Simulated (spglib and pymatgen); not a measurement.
# La(As3Os)4 structure problem

```
CELL_PARAMETERS angstrom
     -4.28759     4.28759     4.28759
      4.28759    -4.28759     4.28759
      4.28759     4.28759    -4.28759
ATOMIC_POSITIONS crystal
  La 0.00000 0.00000 0.00000
  As 0.34906 0.19941 0.85035
  As 0.65094 0.80059 0.14965
  As 0.34906 0.49871 0.14965
  As 0.65094 0.50129 0.85035
  As 0.85035 0.34906 0.19941
  As 0.14965 0.65094 0.80059
  As 0.14965 0.34906 0.49871
  As 0.85035 0.65094 0.50129
  As 0.19941 0.85035 0.34906
  As 0.80059 0.14965 0.65094
  As 0.49871 0.14965 0.34906
  As 0.50129 0.85035 0.65094
  Os 0.00000 0.00000 0.50000
  Os 0.50000 0.50000 0.50000
  Os 0.00000 0.50000 0.00000
  Os 0.50000 0.00000 0.00000
```

### Question
Give it as an XYZ file.

### Answer

```xyz
17
Lattice="-4.2876 4.2876 4.2876 4.2876 -4.2876 4.2876 4.2876 4.2876 -4.2876" Properties=species:S:1:pos:R:3 pbc="T T T"
La     0.0000     0.0000     0.0000
As     3.0043     4.2876    -1.2943
As     1.2833     0.0000     5.5819
As     1.2833     0.0000     2.9933
As     3.0043     4.2876     1.2943
As    -1.2943     3.0043     4.2876
As     5.5819     1.2833     0.0000
As     2.9933     1.2833     0.0000
As     1.2943     3.0043     4.2876
As     4.2876    -1.2943     3.0043
As     0.0000     5.5819     1.2833
As     0.0000     2.9933     1.2833
As     4.2876     1.2943     3.0043
Os     2.1438     2.1438    -2.1438
Os     2.1438     2.1438     2.1438
Os     2.1438    -2.1438     2.1438
Os    -2.1438     2.1438     2.1438
```

Coordinates from mp-1105556 of the Materials Project (computed, not measured). Analysis: spglib and pymatgen, 0.01 Å.
